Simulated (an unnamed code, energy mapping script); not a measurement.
# CrAuS2: energy mapping under r²SCAN

Aim: the exchange couplings of CrAuS2 from the energies of a few collinear orders, and the ordering temperature that they give.

Program: the unnamed code. Level of theory: r²SCAN; plane waves, collinear spin, no spin–orbit coupling. Results are calculated unless marked as measured.

In doubt: warnings of the run leave room for a lower electronic state (step 3), so energies may not be the lowest and differences between runs may mislead.

## (1) The starting structure

It takes space group R3m (No. 160, trigonal). Conventional cell: a = 3.482 Å, b = 3.482 Å, c = 21.463 Å, α = 90.00°, β = 90.00°, γ = 120.00°. Nearest to Cr lie 6 S at 2.37 to 2.38 Å. Nearest to S lie 1 Au at 2.31 Å and 3 Cr at 2.38 Å. Nearest to S lie 1 Au at 2.31 Å and 3 Cr at 2.37 Å. Nearest to Au lie 2 S at 2.31 Å. Farther neighbours and most contacts between anions are not listed.

Coordinates:

```cif
data_structure
_symmetry_space_group_name_H-M 'R3m:H'
_symmetry_Int_Tables_number 160
_cell_length_a 3.4823
_cell_length_b 3.4823
_cell_length_c 21.4630
_cell_angle_alpha 90.000
_cell_angle_beta 90.000
_cell_angle_gamma 120.000
_cell_volume 225.40
loop_
_atom_site_label
_atom_site_type_symbol
_atom_site_symmetry_multiplicity
_atom_site_Wyckoff_symbol
_atom_site_fract_x
_atom_site_fract_y
_atom_site_fract_z
_atom_site_occupancy
Cr1 Cr 3 a 0.00000 0.00000 0.33327 1
S1 S 3 a 0.66667 0.33333 0.27363 1
S2 S 3 a 0.66667 0.33333 0.05863 1
Au1 Au 3 a 0.66667 0.33333 0.16603 1
```

The meta-GGA has less self-interaction than a GGA and tends to give larger moments than a GGA does.

## (2) Parallel start in cell A (8 atoms)

The parallel order is the zero of energy for this cell and mesh.

input.yaml

```yaml
crystal:
  lattice:
    - [-3.4823, 0.0, 0.0]
    - [0.0, 6.031520526, 0.0]
    - [1.74115, -1.005253421, -7.154333333]
  atoms:
    - { symbol: Cr, position: [0.500099999, 0.833366666, 0.000199999], spin: 3.0 }
    - { symbol: Cr, position: [0.0001, 0.333366666, 0.000199999], spin: 3.0 }
    - { symbol: S, position: [0.58955, 0.52985, 0.1791] }
    - { symbol: S, position: [0.08955, 0.02985, 0.1791] }
    - { symbol: S, position: [0.91205, 0.63735, 0.8241] }
    - { symbol: S, position: [0.41205, 0.13735, 0.8241] }
    - { symbol: Au, position: [0.75095, 0.58365, 0.5019] }
    - { symbol: Au, position: [0.25095, 0.08365, 0.5019] }
magnetization:
  spin_polarized: true
kpoints:
  mp_grid: { grid: [8, 5, 8] }
hamiltonian:
  xc: r2scan
scf:
  occupations: { method: fermi_dirac, width: 0.05 }
output:
  eigenvalues: true
```

Launch:

```sh
$ dft run input.yaml --threads 4 --pin off --max-ram 8192MiB --backend cpu --events-out ev --progress --plain --runs-dir out
```

Numbers of over 12 decimals in the logs are rounded to 6 here.

The log of the run:

```text
Engine: dft, aarch64-unknown-linux-gnu
Pseudopotentials: kind: paw
Pseudopotential: Cr, paw, valence charge 14, recommended cutoff 500 eV (meta_gga), Cr.paw
Pseudopotential: S, paw, valence charge 6, recommended cutoff 500 eV (meta_gga), S.paw
Pseudopotential: Au, paw, valence charge 19, recommended cutoff 500 eV (meta_gga), Au.paw
Functional definition: r2SCAN
  parameter k0 = 0.174
  parameter k1 = 0.065
  parameter a1 = 4.9479
  exchange = r2scan_x(k0 = k0, k1 = k1, a1 = a1)
  correlation = r2scan_c
Crystal: 8 atoms, lattice volume = 150.266 Å³
Basis set: ecut = 500 eV, 3831 PW (Γ), exchange–correlation on 108×180×240 points (64 copies of the dense FFT grid, shifted against one another)
Bands: 58, of which v1, the nominal top of the filled ones, is band 45 counted from 1 (44 counted from 0)
Symmetry: 4 space group operations
Space group: R3m (ITA 160), of the structure as read, at distance tolerance 5.3e-5 Å
Magnetic group: BNS 160.65 (UNI 1295), of the structure as read, at distance tolerance 5.3e-5 Å
k-points: 93 of 320 (time reversal used)
Non-local potential: Cr, projectors of the file, l = 0: 3, l = 1: 2, l = 2: 3, l = 3: 1
Non-local potential: S, projectors of the file, l = 0: 2, l = 1: 2, l = 2: 2
Non-local potential: Au, projectors of the file, l = 0: 3, l = 1: 2, l = 2: 2, l = 3: 1
PAW form: soft (Blöchl's): semilocal exchange-correlation on the pseudo side does not see the compensation charge
PAW frozen core: Cr, regenerated for the run's functional (the file was generated under x = pbe(κ = 0.804, μ = 0.219515), c = pbe(β = 0.066725))
PAW frozen core: S, regenerated for the run's functional (the file was generated under x = pbe(κ = 0.804, μ = 0.219515), c = pbe(β = 0.066725))
PAW frozen core: Au, regenerated for the run's functional (the file was generated under x = pbe(κ = 0.804, μ = 0.219515), c = pbe(β = 0.066725))
PAW one-centre angular grid: Cr, 590 points (default); XC on 160 Gauss nodes
PAW one-centre angular grid: S, 302 points (default); XC on 160 Gauss nodes
PAW one-centre angular grid: Au, 590 points (default); XC on 160 Gauss nodes
Initial density: superposition of atomic densities (chi_scale 0.1, normalization cell, long waves kept (reshape's long-wave potential 0.32 eV rms))
Starting moments: Σ|m| = 6 μB on 2 of 8 sites
Initial wavefunctions: pseudopotential atomic-orbital guess
Functional: x = r2scan, c = r2scan; τ floored in thin density (d = 2e-4 eV/Å³)
SCF iter   1: F=—  HF=-36731.406095 eV  |F-HF|=—  |Δ(HF+E_count)|=         —  Δρ=8.46e-2 (↑8.46e-2 ↓7.25e-2)  dr2=1.29e2  dr2_τ=7.59e-1  dr2_m=3.14e-1  M=5.256 μB ∫|m|=6.271 μB  β_m=1.00  ethr=3.10e-3  ⟨swp⟩=6.7  Hψ=42369  notcnv=0  defer=24
Mixer restart at iter 1: flushing history
preconditioner: auto → Kerker (q_TF=auto, 2.505 Å⁻¹)  [metal: Δε(μ)=0.001 eV  Ē_g=8.308 eV  σ=0.050 eV  W_gap=0.01  n_scr=40 (ndim 8)  ℏωp=23.1 eV  f_vac=0.000  D(μ)=11.49/eV (n_scr^D=132)]
spin=Collinear: Kerker preconditioning applied to the charge; magnetization (m = ρ↑ − ρ↓) channel mixes plain (no charge-response kernel on spin).
SCF iter   2: F=—  HF=-36723.497465 eV  |F-HF|=—  |Δ(HF+E_count)|=    7.91e0  Δρ=2.84e-2 (↑2.74e-2 ↓2.84e-2)  dr2=1.63e1  dr2_τ=3.21e-1  dr2_m=1.08e-1  M=5.836 μB ∫|m|=6.391 μB  β_m=1.00  ethr=3.10e-3  ⟨swp⟩=3.2  Hψ=24128  notcnv=0  defer=510  κ⁻¹=1.0e0(r=1)
SCF iter   3: F=—  HF=-36722.596828 eV  |F-HF|=—  |Δ(HF+E_count)|=   9.01e-1  Δρ=1.65e-2 (↑1.54e-2 ↓1.65e-2)  dr2=6.65e0  dr2_τ=1.33e-2  dr2_m=1.00e-2  M=6.000 μB ∫|m|=6.540 μB  β_m=1.00  ethr=3.10e-3  ⟨swp⟩=3.0  Hψ=19450  notcnv=0  defer=578  κ⁻¹=2.3e-2(r=2)
SCF iter   4: F=—  HF=-36722.056978 eV  |F-HF|=—  |Δ(HF+E_count)|=   5.40e-1  Δρ=9.69e-3 (↑9.04e-3 ↓9.69e-3)  dr2=2.60e0  dr2_τ=7.84e-3  dr2_m=8.98e-3  M=6.000 μB ∫|m|=6.587 μB  β_m=1.00  ethr=3.10e-3  ⟨swp⟩=2.6  Hψ=16137  notcnv=0  defer=582  κ⁻¹=3.6e-3(r=3)
SCF iter   5: F=—  HF=-36721.796517 eV  |F-HF|=—  |Δ(HF+E_count)|=   2.60e-1  Δρ=5.80e-3 (↑5.67e-3 ↓5.80e-3)  dr2=5.21e-1  dr2_τ=1.60e-3  dr2_m=1.19e-3  M=6.000 μB ∫|m|=6.609 μB  β_m=1.00  ethr=2.89e-3  ⟨swp⟩=2.3  Hψ=15007  notcnv=0  defer=859  κ⁻¹=8.0e-4(r=4)
SCF iter   6: F=—  HF=-36721.690279 eV  |F-HF|=—  |Δ(HF+E_count)|=   1.06e-1  Δρ=4.29e-3 (↑4.29e-3 ↓4.15e-3)  dr2=1.32e-1  dr2_τ=6.51e-4  dr2_m=6.06e-4  M=6.000 μB ∫|m|=6.612 μB  β_m=1.00  ethr=5.79e-4  ⟨swp⟩=3.4  Hψ=18380  notcnv=0  defer=859  κ⁻¹=1.0e-4(r=5)
SCF iter   7: F=—  HF=-36721.704850 eV  |F-HF|=—  |Δ(HF+E_count)|=         —  Δρ=2.31e-3 (↑2.06e-3 ↓2.31e-3)  dr2=4.48e-2  dr2_τ=2.77e-4  dr2_m=5.06e-4  M=6.000 μB ∫|m|=6.605 μB  β_m=1.00  ethr=1.46e-4  ⟨swp⟩=3.0  Hψ=21367  notcnv=0  defer=929
Mixer restart at iter 7: flushing history
SCF iter   8: F=—  HF=-36721.707767 eV  |F-HF|=—  |Δ(HF+E_count)|=   2.92e-3  Δρ=1.69e-3 (↑1.69e-3 ↓1.69e-3)  dr2=3.42e-2  dr2_τ=1.24e-4  dr2_m=3.85e-5  M=6.000 μB ∫|m|=6.601 μB  β_m=1.00  ethr=4.98e-5  ⟨swp⟩=1.0  Hψ=10797  notcnv=0  defer=929  κ⁻¹=1.0e0(r=1)
[...]
SCF iter  10: F=—  HF=-36721.712373 eV  |F-HF|=—  |Δ(HF+E_count)|=   2.06e-4  Δρ=4.68e-4 (↑4.68e-4 ↓4.68e-4)  dr2=5.44e-3  dr2_τ=7.82e-6  dr2_m=1.03e-5  M=6.000 μB ∫|m|=6.611 μB  β_m=1.00  ethr=1.67e-5  ⟨swp⟩=1.9  Hψ=12222  notcnv=0  defer=930  κ⁻¹=7.7e-3(r=3)
SCF iter  11: F=—  HF=-36721.711504 eV  |F-HF|=—  |Δ(HF+E_count)|=   8.69e-4  Δρ=4.01e-4 (↑2.81e-4 ↓4.01e-4)  dr2=1.46e-3  dr2_τ=8.72e-6  dr2_m=1.63e-5  M=6.000 μB ∫|m|=6.610 μB  β_m=1.00  ethr=6.05e-6  ⟨swp⟩=1.5  Hψ=11715  notcnv=0  defer=932  κ⁻¹=4.1e-3(r=4)
SCF iter  12: F=—  HF=-36721.711457 eV  |F-HF|=—  |Δ(HF+E_count)|=   4.73e-5  Δρ=2.13e-4 (↑2.13e-4 ↓1.67e-4)  dr2=2.04e-4  dr2_τ=1.50e-6  dr2_m=4.22e-6  M=6.000 μB ∫|m|=6.602 μB  β_m=1.00  ethr=1.62e-6  ⟨swp⟩=2.0  Hψ=14773  notcnv=0  defer=926  κ⁻¹=1.2e-3(r=5)
SCF iter  13: F=—  HF=-36721.711600 eV  |F-HF|=—  |Δ(HF+E_count)|=   1.43e-4  Δρ=8.91e-5 (↑8.91e-5 ↓8.69e-5)  dr2=4.35e-5  dr2_τ=4.43e-7  dr2_m=4.61e-7  M=6.000 μB ∫|m|=6.601 μB  β_m=1.00  ethr=2.27e-7  ⟨swp⟩=2.5  Hψ=17525  notcnv=0  defer=925  κ⁻¹=3.9e-4(r=6)
SCF iter  14: F=—  HF=-36721.711612 eV  |F-HF|=—  |Δ(HF+E_count)|=   1.26e-5  Δρ=5.88e-5 (↑5.60e-5 ↓5.88e-5)  dr2=1.78e-5  dr2_τ=2.26e-7  dr2_m=1.23e-7  M=6.000 μB ∫|m|=6.602 μB  β_m=1.00  ethr=4.83e-8  ⟨swp⟩=2.2  Hψ=15140  notcnv=0  defer=925  κ⁻¹=1.7e-4(r=7)
SCF iter  15: F=—  HF=-36721.711606 eV  |F-HF|=—  |Δ(HF+E_count)|=   6.27e-6  Δρ=2.39e-5 (↑2.17e-5 ↓2.39e-5)  dr2=1.46e-6  dr2_τ=5.10e-8  dr2_m=6.21e-8  M=6.000 μB ∫|m|=6.604 μB  β_m=1.00  ethr=1.98e-8  ⟨swp⟩=2.0  Hψ=16176  notcnv=0  defer=925  κ⁻¹=3.0e-5(r=8)
SCF iter  16: F=—  HF=-36721.711609 eV  |F-HF|=—  |Δ(HF+E_count)|=   3.20e-6  Δρ=1.54e-5 (↑1.54e-5 ↓1.48e-5)  dr2=7.50e-7  dr2_τ=2.33e-8  dr2_m=9.17e-9  M=6.000 μB ∫|m|=6.603 μB  β_m=1.00  ethr=1.62e-9  ⟨swp⟩=2.0  Hψ=19086  notcnv=0  defer=925  κ⁻¹=7.0e-6(r=8)
SCF iter  17: F=—  HF=-36721.711611 eV  |F-HF|=—  |Δ(HF+E_count)|=   2.04e-6  Δρ=8.49e-6 (↑8.49e-6 ↓7.29e-6)  dr2=2.46e-7  dr2_τ=5.66e-9  dr2_m=2.06e-9  M=6.000 μB ∫|m|=6.603 μB  β_m=1.00  ethr=8.33e-10  ⟨swp⟩=2.0  Hψ=17944  notcnv=0  defer=925  κ⁻¹=6.3e-6(r=8)
SCF iter  18: F=—  HF=-36721.711612 eV  |F-HF|=—  |Δ(HF+E_count)|=   5.34e-7  Δρ=3.11e-6 (↑3.11e-6 ↓2.63e-6)  dr2=4.55e-8  dr2_τ=4.87e-10  dr2_m=9.96e-10  M=6.000 μB ∫|m|=6.603 μB  β_m=1.00  ethr=2.73e-10  ⟨swp⟩=2.0  Hψ=17988  notcnv=0  defer=925  κ⁻¹=2.0e-6(r=8)
SCF iter  19: F=-36721.711612 eV  HF=-36721.711612 eV  |F-HF|=7.46e-9  |Δ(HF+E_count)|=   3.72e-8  Δρ=1.98e-6 (↑1.74e-6 ↓1.98e-6)  dr2=2.40e-8  dr2_τ=1.35e-10  dr2_m=4.04e-10  M=6.000 μB ∫|m|=6.603 μB  ethr=5.06e-11  ⟨swp⟩=10.0  Hψ=44379  notcnv=0
SCF 1 converged in 19 iterations: F = -36721.711612 eV  dr2 = 2.40e-8
  greatest PAW one-centre occupation: 1.003 electrons in one spin orbital (limit 2), on the Au atom at site 7 (counted from 0), in its partial waves of l = 0
this state was not tested for a lower state beside it, because the mixer in use, unlike msr1, does not test its closes by its own steps (another_mixer; see scf.mixing.algorithm and scf.lower_state_search)
SCF converged after 19 iterations
Magnetization: 6.0000 μB (48.0000 up, 42.0000 down)
Absolute magnetization: 6.6049 μB (∫|ρ↑−ρ↓|, with the PAW one-centre terms)
Spin contamination: 0.1082 ħ² per cell (⟨S²⟩ above its minimum at these occupations)
Per-site moments (μB) at R_I (Å): [(2.703836, 0.978715), (2.703836, 0.978715), (-0.040429, 0.952635), (-0.040429, 0.952635), (-0.041509, 0.950865), (-0.041509, 0.950865), (-0.00360832, 0.950865), (-0.00360832, 0.950865)]
Free energy (F): -36721.711612 eV
Harris-Foulkes:  -36721.711612 eV  (|F-HF|=7.46e-9)
Internal energy: -36721.711610 eV  (E = F + TS)
E sigma→0 (E₀):  -36721.711611 eV
Entropy (-TS):   -0.000002 eV (-0.000 meV/atom)
Fermi energy:    10.558082 eV
--- Per-component energies (eV) ---
  E_band       = -1313.163673
  E_kinetic    = 2326.322392
  E_local      = -9258.466104  (includes V_loc(G=0)·N_el)
  E_nonlocal   = 427.722811
  E_hartree    = 3884.351605
  E_xc         = -1077.818190
  E_vxc        = -1390.869593  (∫ρ·V_xc dr)
  E_paw        = -24310.995850  (= ΣΔE_a)
  E_vpaw       = -1271.539734  (= ΣTr[D̂ρ^β])
  E_aug_tail   = 0.001857  (compensation charges beyond the density's cutoff)
  E_vtau       = 84.967522  (kinetic-family band-sum trace: ∫τ·v_τ [+ j·A + Jᵃ·Aᵃ] dr)
  E_ewald      = -8711.493760
  E_core_change = -1.336369  (= ΣΔE_core)
  E_smearing   = -0.000002  (= −TS)
  E_closure    = 0.000000  (closes the sum)
  Σ components = -36721.711612   (vs F -36721.711612, Δ=0.00e0)
--- Band table (eV; the first three rows and the last of 186) ---
  k-point 0 ↑: bands = [... 41 lower, 8.3550, 8.4994, 8.6587, 8.8253, 9.1744, 9.3597, 9.3598, 11.9196, ... 9 higher]
  k-point 1 ↑: bands = [... 41 lower, 8.3822, 8.4139, 8.6599, 8.8177, 9.1922, 9.4685, 9.4685, 11.9985, ... 9 higher]
  k-point 2 ↑: bands = [... 41 lower, 8.3094, 8.6547, 8.6609, 8.8181, 9.2297, 9.7165, 9.7166, 12.1119, ... 9 higher]
  k-point 92 ↓: bands = [... 41 lower, 9.1512, 11.3506, 11.5173, 12.8360, 12.8794, 12.9304, 13.0240, 13.2130, ... 9 higher]
```

Run time: 2.6 min. Hardware: 4 threads of Arm Neoverse V1, shared host; peak memory 1.7 GiB; 10 min of CPU time.

Reading the cycles: dr2 is the Hartree energy of the density residual (eV), the measure of convergence; HF is the Harris–Foulkes estimate of the energy, which meets the free energy F at convergence.

Spin moment in the sphere by atom:

```
atom  spin moment in the sphere (μB)
 Cr1                            2.70
 Cr2                            2.70
  S3                           -0.04
  S4                           -0.04
  S5                           -0.04
  S6                           -0.04
 Au7                            0.00
 Au8                            0.00
```

The run ends ferromagnetic.

## (3) Compensated +− start in cell A (8 atoms)

This order reverses 4 of the 6 neighbours at 3.48 Å, 4 of the 6 neighbours at 6.03 Å and 2 of the 6 neighbours at 7.43 Å, counted for an average magnetic atom.

input.yaml, as its differences from that of step 2:

```diff
@@ -7,3 +7,3 @@
     - { symbol: Cr, position: [0.500099999, 0.833366666, 0.000199999], spin: 3.0 }
-    - { symbol: Cr, position: [0.0001, 0.333366666, 0.000199999], spin: 3.0 }
+    - { symbol: Cr, position: [0.0001, 0.333366666, 0.000199999], spin: -3.0 }
     - { symbol: S, position: [0.58955, 0.52985, 0.1791] }
```

The log of the run:

```text
[...]
Crystal: 8 atoms, lattice volume = 150.266 Å³
Basis set: ecut = 500 eV, 3831 PW (Γ), exchange–correlation on 108×180×240 points (64 copies of the dense FFT grid, shifted against one another)
Bands: 58, of which v1, the nominal top of the filled ones, is band 45 counted from 1 (44 counted from 0)
Symmetry: 2 space group operations
[...]
k-points: 93 of 320 (time reversal used)
[...]
Starting moments: Σ|m| = 6 μB on 2 of 8 sites
Starting magnetic order: antiferromagnet; a translation exchanges its spin sublattices: spin-degenerate at every k-point
[...]
the translation (0.5, 0.5, 0) carries every atom to within crystal.symmetry.tolerance of an atom of its element with the starting moment reversed, but both spin channels are solved: the dense FFT box has an odd point count along it
SCF iter   1: F=—  HF=-36731.289730 eV  |F-HF|=—  |Δ(HF+E_count)|=         —  Δρ=7.91e-2 (↑7.91e-2 ↓7.91e-2)  dr2=1.30e2  dr2_τ=7.60e-1  dr2_m=3.39e-1  M=-0.000 μB ∫|m|=6.094 μB  β_m=0.30  ethr=3.10e-3  ⟨swp⟩=6.2  Hψ=42199  notcnv=0  defer=55
[...]
SCF iter  18: F=-36721.693376 eV  HF=-36721.693376 eV  |F-HF|=3.27e-9  |Δ(HF+E_count)|=   8.75e-9  Δρ=1.72e-6 (↑1.70e-6 ↓1.72e-6)  dr2=1.03e-8  dr2_τ=1.86e-10  dr2_m=3.07e-10  M=0.000 μB ∫|m|=6.396 μB  ethr=2.91e-11  ⟨swp⟩=10.1  Hψ=45874  notcnv=0
SCF 1 converged in 18 iterations: F = -36721.693376 eV  dr2 = 1.03e-8
[...]
WARN: an SCF from ferromagnetic starting moments (-3.00, -3.00, 0.00, 0.00, 0.00, 0.00, 0.00, 0.00 Bohr magnetons, atom by atom) was not made, by what the run has read of turns of its moments that order reads lower: the deck asks for what bars it, or types moments that do (magnetization.spin_polarized, in the input reference, names some of the keys), or the run goes by scf.lower_state_search: light, the default, which as a rule tries one only behind a close that has lost an order of both signs, or on which an open d or half-filled 4f shell of a PAW file has lost a moment that was set nearer to Hund's than to what is left; [rest of the remark cut]
[...]
SCF converged after 18 iterations
Magnetization: 0.0000 μB (45.0000 up, 45.0000 down)
Absolute magnetization: 6.3967 μB (∫|ρ↑−ρ↓|, with the PAW one-centre terms)
[...]
Per-site moments (μB) at R_I (Å): [(2.634451, 0.978715), (-2.634451, 0.978715), (0.015508, 0.952635), (-0.015508, 0.952635), (-0.015642, 0.950865), (0.015642, 0.950865), (-1.3455215509251956e-5, 0.950865), (1.3450457322693885e-5, 0.950865)]
Free energy (F): -36721.693376 eV
[...]
Internal energy: -36721.693376 eV  (E = F + TS)
E sigma→0 (E₀):  -36721.693376 eV
Entropy (-TS):   -0.000000 eV (-0.000 meV/atom)
Fermi energy:    10.612996 eV
[...]
--- Band table (eV; the first three rows and the last of 186) ---
  k-point 0 ↑: bands = [... 41 lower, 8.6904, 9.1940, 9.3364, 9.3393, 11.2695, 11.8808, 12.0072, 12.2959, ... 9 higher]
  k-point 1 ↑: bands = [... 41 lower, 8.6857, 9.1741, 9.4545, 9.4557, 11.3846, 11.8943, 11.9998, 12.4124, ... 9 higher]
  k-point 2 ↑: bands = [... 41 lower, 8.7194, 9.1605, 9.7097, 9.7119, 11.5559, 11.9183, 12.0447, 12.6959, ... 9 higher]
  k-point 92 ↓: bands = [... 41 lower, 8.6738, 8.6979, 9.1957, 9.2653, 11.6919, 11.9971, 12.3853, 12.7580, ... 9 higher]
```

It took 2.5 min on 4 threads; peak memory 1.8 GiB; 10 min of CPU time.

Spin moment in the sphere by atom:

```
atom  spin moment in the sphere (μB)
 Cr1                            2.63
 Cr2                           -2.63
  S3                            0.02
  S4                           -0.02
  S5                           -0.02
  S6                            0.02
 Au7                            0.00
 Au8                            0.00
```

The run ends antiferromagnetic, 9.12 meV a magnetic atom above the parallel order of its cell.

## (4) Run 3 (parallel; cell B, 12 atoms)

A new cell needs its own zero of energy.

input.yaml

```yaml
crystal:
  lattice:
    - [1.74115, -3.015760263, 0.0]
    - [-1.74115, -1.005253421, -7.154333333]
    - [6.9646, 6.031520526, 0.0]
  atoms:
    - { symbol: Cr, position: [0.888911111, 0.000199999, 0.777822222], spin: 3.0 }
    - { symbol: Cr, position: [0.555577778, 0.000199999, 0.111155555], spin: 3.0 }
    - { symbol: Cr, position: [0.222244444, 0.000199999, 0.444488889], spin: 3.0 }
    - { symbol: S, position: [0.686566667, 0.1791, 0.373133333] }
    - { symbol: S, position: [0.353233333, 0.1791, 0.706466667] }
    - { symbol: S, position: [0.0199, 0.1791, 0.0398] }
    - { symbol: S, position: [0.758233333, 0.8241, 0.516466667] }
    - { symbol: S, position: [0.4249, 0.8241, 0.8498] }
    - { symbol: S, position: [0.091566667, 0.8241, 0.183133333] }
    - { symbol: Au, position: [0.722433333, 0.5019, 0.444866667] }
    - { symbol: Au, position: [0.3891, 0.5019, 0.7782] }
    - { symbol: Au, position: [0.055766667, 0.5019, 0.111533333] }
magnetization:
  spin_polarized: true
kpoints:
  mp_grid: { grid: [8, 4, 8] }
hamiltonian:
  xc: r2scan
scf:
  occupations: { method: fermi_dirac, width: 0.05 }
output:
  eigenvalues: true
```

The log of the run:

```text
Engine: dft, aarch64-unknown-linux-gnu
Pseudopotentials: kind: paw
Pseudopotential: Cr, paw, valence charge 14, recommended cutoff 500 eV (meta_gga), Cr.paw
Pseudopotential: S, paw, valence charge 6, recommended cutoff 500 eV (meta_gga), S.paw
Pseudopotential: Au, paw, valence charge 19, recommended cutoff 500 eV (meta_gga), Au.paw
Functional definition: r2SCAN
  parameter k0 = 0.174
  parameter k1 = 0.065
  parameter a1 = 4.9479
  exchange = r2scan_x(k0 = k0, k1 = k1, a1 = a1)
  correlation = r2scan_c
Crystal: 12 atoms, lattice volume = 225.400 Å³
[...]
SCF iter  17: F=—  HF=-55082.567530 eV  |F-HF|=—  |Δ(HF+E_count)|=   3.57e-6  Δρ=8.97e-6 (↑8.97e-6 ↓7.34e-6)  dr2=3.88e-7  dr2_τ=8.98e-9  dr2_m=4.46e-9  M=9.000 μB ∫|m|=9.904 μB  β_m=1.00  ethr=9.26e-10  ⟨swp⟩=2.0  Hψ=22616  notcnv=0  defer=1505  κ⁻¹=6.2e-6(r=8)
SCF iter  18: F=—  HF=-55082.567531 eV  |F-HF|=—  |Δ(HF+E_count)|=   9.03e-7  Δρ=3.10e-6 (↑3.10e-6 ↓2.76e-6)  dr2=7.07e-8  dr2_τ=7.63e-10  dr2_m=9.83e-10  M=9.000 μB ∫|m|=9.904 μB  β_m=1.00  ethr=2.87e-10  ⟨swp⟩=2.0  Hψ=22640  notcnv=0  defer=1505  κ⁻¹=1.8e-6(r=8)
```

The job ended after 5 min (4 threads; peak memory 2.9 GiB).

The run was stopped unfinished when the time set aside for it ran out, so what it printed is not taken as a result.

(Continued in part 2 of 2.)

[Logs and program files are shortened in this print: banners, set-up blocks, solver, clock and traceback lines can be left out without a mark of their own.]

[Logs are printed without paths, hosts, clocks, repeated set-up lines and the standing remarks that a program may print on its own settings, such as how far it seeks lower states.]

[Hosts, paths, dates, database ids (printed as entryN), source tags and the programs' standing remarks are cut or masked in the printed files.]

[Where a cell is said to come from a database of computed structures, the database is the Materials Project.]
